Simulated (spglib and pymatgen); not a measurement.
Simulated powder pattern, Cu Kα, λ = 1.54184 Å (kinematic, ideal powder, no thermal factors, no anomalous dispersion; the 14 strongest lines at most, above 1 %, up to 2θ = 90°):

```tsv
2θ (°)	I/Imax (%)
26.18	32
33.64	100
40.77	70
43.60	19
49.10	6.1
49.19	8.2
53.86	26
61.21	7.0
65.74	21
67.80	8.4
69.69	24
74.22	12
76.18	7.5
88.32	8.0
```

**Question.** Which structure gives this pattern?
(A) Tb(GeRu)2, I4/mmm (No. 139), a = b = 4.2380 Å, c = 9.8372 Å, α = β = γ = 90.00°
(B) TbGeAu, P6₃mc (No. 186), a = b = 4.4262 Å, c = 7.4091 Å, α = β = 90.00°, γ = 120.00°
(C) TbGaAu, C2/m (No. 12), a = 10.4444 Å, b = 4.4594 Å, c = 7.1469 Å, α = γ = 90.00°, β = 131.77°
(D) Tb(SiAu)2, I4/mmm (No. 139), a = b = 4.2438 Å, c = 10.1885 Å, α = β = γ = 90.00°

**Answer.** B, TbGeAu, P6₃mc (No. 186), a = b = 4.4262 Å, c = 7.4091 Å, α = β = 90.00°, γ = 120.00°

Other candidates: TbGaAu, DFT-relaxed, Materials Project mp-1217530; Tb(GeRu)2, DFT-relaxed, Materials Project mp-21079; Tb(SiAu)2, DFT-relaxed, Materials Project mp-569577.

The structure is the DFT-relaxed one (GGA, GGA+U or r2SCAN) of Materials Project entry mp-1019278. By spglib and pymatgen, symprec 0.01 Å.
